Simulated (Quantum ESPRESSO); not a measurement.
Field gradients of Cs2YInF6 from a PBE PAW density (pw.x of a modified build of Quantum ESPRESSO, JTH datasets) with the all-electron reconstruction of Petrilli and co-workers, 22.5 Ha, k-mesh 4×4×4 through Γ:

```
CELL_PARAMETERS angstrom
      0.00000     4.87662     4.87662
      4.87662     0.00000     4.87662
      4.87662     4.87662     0.00000
ATOMIC_POSITIONS crystal
  Cs 0.75000 0.75000 0.75000
  Cs 0.25000 0.25000 0.25000
  Y  0.00000 0.00000 0.00000
  In 0.50000 0.50000 0.50000
  F  0.77484 0.22516 0.22516
  F  0.22516 0.77484 0.77484
  F  0.22516 0.77484 0.22516
  F  0.77484 0.22516 0.77484
  F  0.22516 0.22516 0.77484
  F  0.77484 0.77484 0.22516
```
The cell comes from the Materials Project (a computed structure). It is Cs2YInF6 in Fm-3m; whether this form has been observed was not checked. Stability against distortions was not tested. Forces on the atoms reach 0.14 eV/Å at this level. The run has no spin polarisation.

Vzz is the sum of three terms, each taken along its main axis: the smooth valence density, the ions (nucleus and frozen core) with the augmentation charges of all other spheres, and the all-electron minus smooth density in the atom's own sphere. The split hangs on the datasets.  Cores are frozen. Against all-electron runs on small test molecules, this scheme's |Vzz| missed by −6 to +4 % (−29 % in KF) on F.

```csv
site,smooth valence density,ions and other spheres,own sphere,Vzz (a.u.)
"F (atoms 5, 6, 7, 8, 9, 10)",-0.349,0.391,…,…
```

Question: Fill in the missing entries.

Answer: 
- F (atoms 5, 6, 7, 8, 9, 10), own sphere: 0.129
- F (atoms 5, 6, 7, 8, 9, 10), Vzz (a.u.): 0.171
